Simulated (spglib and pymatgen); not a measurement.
Input:

```cif
data_B8Co4Ta4
_chemical_formula_sum 'Ta4 Co4 B8'
_space_group_name_H-M_alt 'P 1'
_space_group_IT_number 1
_cell_length_a 5.94626
_cell_length_b 3.16061
_cell_length_c 8.17940
_cell_angle_alpha 90.000
_cell_angle_beta 90.000
_cell_angle_gamma 90.000
loop_
_space_group_symop_operation_xyz
  'x, y, z'
loop_
_atom_site_label
_atom_site_type_symbol
_atom_site_fract_x
_atom_site_fract_y
_atom_site_fract_z
_atom_site_occupancy
Ta1 Ta 0.13862 0.25000 0.86883 1
Ta2 Ta 0.86138 0.75000 0.13117 1
Ta3 Ta 0.36138 0.75000 0.36883 1
Ta4 Ta 0.63862 0.25000 0.63117 1
Co1 Co 0.99134 0.25000 0.38614 1
Co2 Co 0.00866 0.75000 0.61386 1
Co3 Co 0.50866 0.75000 0.88614 1
Co4 Co 0.49134 0.25000 0.11386 1
B1 B 0.23299 0.25000 0.57718 1
B2 B 0.76701 0.75000 0.42282 1
B3 B 0.26701 0.75000 0.07718 1
B4 B 0.73299 0.25000 0.92282 1
B5 B 0.16365 0.25000 0.17135 1
B6 B 0.83635 0.75000 0.82865 1
B7 B 0.33635 0.75000 0.67135 1
B8 B 0.66365 0.25000 0.32865 1
```

Find the space group, the conventional cell and the occupied Wyckoff positions.

Orthorhombic, point group mmm, Pearson symbol oP16; the primitive cell holds 16 atoms. Sites, in one of the equivalent choices of origin:

Space group Pnma (No. 62); a = 5.946 Å, b = 3.161 Å, c = 8.179 Å, α = β = γ = 90.00°

```json
[
 {"atom": "Ta", "site": "4c", "symmetry": ".m.", "x": "0.1386", "y": "0.2500", "z": "0.8688"},
 {"atom": "Co", "site": "4c", "symmetry": ".m.", "x": "0.4913", "y": "0.2500", "z": "0.1139"},
 {"atom": "B", "site": "4c", "symmetry": ".m.", "x": "0.2330", "y": "0.2500", "z": "0.5772"},
 {"atom": "B", "site": "4c", "symmetry": ".m.", "x": "0.1636", "y": "0.2500", "z": "0.1713"}
]
```

The structure is the DFT-relaxed one (GGA, GGA+U or r2SCAN) of Materials Project entry mp-1189690. Analysis: spglib and pymatgen, 0.01 Å.
